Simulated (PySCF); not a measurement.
H4Si2, SMILES [SiH2]=[SiH2]. Geometry optimised at B3LYP-D3(BJ)/def2-TZVP.

Computed equilibrium geometry at B3LYP-D3(BJ)/def2-TZVP (PySCF confirms it by a frequency run) as bond lengths and angles, and its point group:
point group C2h.
Atoms: Si1 Si2 H3 H4 H5 H6. Bonds (Å): Si1–Si2 2.159, Si1–H3 1.478, Si1–H4 1.478, Si2–H5 1.478, Si2–H6 1.478. Angles (°): Si2–Si1–H3 119.2, Si2–Si1–H4 119.2, H3–Si1–H4 112.6, Si1–Si2–H5 119.2, Si1–Si2–H6 119.2, H5–Si2–H6 112.6.
